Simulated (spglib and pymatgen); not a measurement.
## Pr2MgNi2: one structure

```yaml
crystal:
  lattice:
    - [7.53240, 0.00000, 0.00000]
    - [0.00000, 7.53240, 0.00000]
    - [0.00000, 0.00000, 3.89461]
  atoms:
    - { symbol: Pr, position: [0.17532, 0.67532, 0.50000] }
    - { symbol: Pr, position: [0.82468, 0.32468, 0.50000] }
    - { symbol: Pr, position: [0.32468, 0.17532, 0.50000] }
    - { symbol: Pr, position: [0.67532, 0.82468, 0.50000] }
    - { symbol: Mg, position: [0.00000, 0.00000, 0.00000] }
    - { symbol: Mg, position: [0.50000, 0.50000, 0.00000] }
    - { symbol: Ni, position: [0.38337, 0.88337, 0.00000] }
    - { symbol: Ni, position: [0.61663, 0.11663, 0.00000] }
    - { symbol: Ni, position: [0.11663, 0.38337, 0.00000] }
    - { symbol: Ni, position: [0.88337, 0.61663, 0.00000] }
```

Task: Give the reciprocal lattice vectors (with 2π) and the volume of the Brillouin zone.

Result: rows in 1/Å:
```
0.8342  0.0000  0.0000
0.0000  0.8342  0.0000
0.0000  0.0000  1.6133
```

Zone volume 1.123 Å⁻³.

Task: Reduce the Γ-centred 5×5×9 Monkhorst–Pack mesh by symmetry and time reversal: how many points are left?

Result: 30 of 225.

Structure: Materials Project mp-2926, relaxed with DFT. Worked out with spglib and pymatgen to 0.01 Å.
